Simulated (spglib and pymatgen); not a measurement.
# MgPPd₅ in P4/mmm

Space group P4/mmm (No. 123); a = 3.9094 Å, b = 3.9094 Å, c = 6.9214 Å, α = 90.00°, β = 90.00°, γ = 90.00°

| atom | site | symmetry | x | y | z |
|---|---|---|---|---|---|
| Mg | 1c | 4/mmm | 0.5000 | 0.5000 | 0.0000 |
| P | 1b | 4/mmm | 0.0000 | 0.0000 | 0.5000 |
| Pd | 4i | 2mm. | 0.0000 | 0.5000 | 0.2963 |
| Pd | 1a | 4/mmm | 0.0000 | 0.0000 | 0.0000 |

Question: Generate every atomic position in the conventional cell.

Answer: 7 atoms, in fractional coordinates:

```json
[
 {"atom": "Mg", "x": "0.5000", "y": "0.5000", "z": "0.0000"},
 {"atom": "P", "x": "0.0000", "y": "0.0000", "z": "0.5000"},
 {"atom": "Pd", "x": "0.0000", "y": "0.5000", "z": "0.2963"},
 {"atom": "Pd", "x": "0.0000", "y": "0.5000", "z": "0.7037"},
 {"atom": "Pd", "x": "0.5000", "y": "0.0000", "z": "0.2963"},
 {"atom": "Pd", "x": "0.5000", "y": "0.0000", "z": "0.7037"},
 {"atom": "Pd", "x": "0.0000", "y": "0.0000", "z": "0.0000"}
]
```

Structure: Materials Project mp-1025261, relaxed with DFT. By spglib and pymatgen, symprec 0.01 Å.
